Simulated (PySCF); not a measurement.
CH6SiSn, SMILES [CH3][Sn][SiH3] (connectivity only; charge and spin as stated), neutral, multiplicity 1.

Geometry: B3LYP-D3(BJ)/def2-SVP. The def2 effective core potentials stand for the cores of Sn; spin–orbit coupling is left out.

Computed with TDA-B3LYP/def2-SVPD run with PySCF 2.14.0.

Vertical excitations. The molecule is in vacuum. State labels are in the subgroup Cs.

List the lowest excited states. (An estimate is asked for; the answer gives what the named calculation found.)


```tsv
state	symmetry	energy (eV)	λ (nm)	f	main pairs
S1	A"	1.99	622	0.008	HOMO→LUMO 99 %
S2	A"	2.97	417	0.006	HOMO−1→LUMO 99 %
S3	A'	5.06	245	0.162	HOMO→LUMO+1 74 %
S4	A"	5.22	237	0.002	HOMO−2→LUMO 99 %
S5	A'	5.32	233	0.062	HOMO→LUMO+2 65 %, HOMO−3→LUMO 26 %
S6	A'	5.39	230	0.043	HOMO−3→LUMO 54 %, HOMO→LUMO+3 36 %
S7	A'	5.58	222	0.319	HOMO→LUMO+3 42 %, HOMO→LUMO+2 16 %, HOMO−1→LUMO+1 15 %, HOMO→LUMO+1 14 %
S8	A"	6.06	205	0.029	HOMO→LUMO+4 97 %
S9	A'	6.11	203	0.129	HOMO→LUMO+5 43 %, HOMO−1→LUMO+1 42 %
S10	A'	6.32	196	0.215	HOMO→LUMO+5 49 %, HOMO−1→LUMO+1 29 %
T1	A"	1.19	1040	0	HOMO→LUMO 99 %
T2	A"	2.51	494	0	HOMO−1→LUMO 99 %
T3	A'	4.10	302	0	HOMO→LUMO+1 96 %
T4	A'	4.83	257	0	HOMO→LUMO+2 79 %
```
Triplets are in the Tamm–Dancoff approximation.
